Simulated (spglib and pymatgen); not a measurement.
# DyB2C structure problem

This cell was written in a non-standard basis with a shifted origin.

```
CELL_PARAMETERS angstrom
      0.00000     6.78341     0.00000
     -6.78341     6.78341     7.46218
      0.00000     0.00000     7.46218
ATOMIC_POSITIONS crystal
  B  0.17608 0.54381 0.35469
  B  0.49311 0.28991 0.10859
  B  0.10746 0.04381 0.85469
  B  0.80470 0.84657 0.05193
  B  0.80470 0.22950 0.16900
  B  0.87332 0.66088 0.73762
  B  0.68255 0.60047 0.79803
  B  0.48767 0.10047 0.29803
  B  0.10746 0.72950 0.66900
  B  0.29823 0.79263 0.10587
  B  0.48767 0.29263 0.60587
  B  0.29823 0.78991 0.60859
  B  0.68255 0.59775 0.30075
  B  0.17608 0.16088 0.23762
  B  0.49311 0.09775 0.80075
  B  0.87332 0.34657 0.55193
  C  0.12717 0.01767 0.38083
  C  0.85361 0.37271 0.02579
  C  0.20865 0.15445 0.74405
  C  0.77213 0.23593 0.66257
  C  0.85361 0.65445 0.24405
  C  0.20865 0.51767 0.88083
  C  0.12717 0.73593 0.16257
  C  0.77213 0.87271 0.52579
  Dy 0.49039 0.50440 0.64410
  Dy 0.10881 0.38598 0.26252
  Dy 0.49039 0.50440 0.14410
  Dy 0.10881 0.38598 0.76252
  Dy 0.49039 0.88598 0.76252
  Dy 0.87197 0.00440 0.14410
  Dy 0.87197 0.00440 0.64410
  Dy 0.49039 0.88598 0.26252
```

**Question.** Determine the space group and list the independent atoms.

**Answer.** Tetragonal, point group 4/mmm, Pearson symbol tP32; the primitive cell holds 32 atoms. Sites, in one of the equivalent choices of origin:

Space group P4₂/mbc (No. 135); a = 6.7834 Å, b = 6.7834 Å, c = 7.4622 Å, α = 90.00°, β = 90.00°, γ = 90.00°

```json
[
 {"atom": "Dy", "site": "8g", "symmetry": "..2", "x": "0.1908", "y": "0.3092", "z": "0.2500"},
 {"atom": "B", "site": "8h", "symmetry": "m..", "x": "0.1514", "y": "0.0343", "z": "0.0000"},
 {"atom": "B", "site": "8h", "symmetry": "m..", "x": "0.4026", "y": "0.0947", "z": "0.0000"},
 {"atom": "C", "site": "8h", "symmetry": "m..", "x": "0.1775", "y": "0.0407", "z": "0.5000"}
]
```

Structure: Materials Project mp-15644, relaxed with DFT. Analysis: spglib and pymatgen, 0.01 Å.
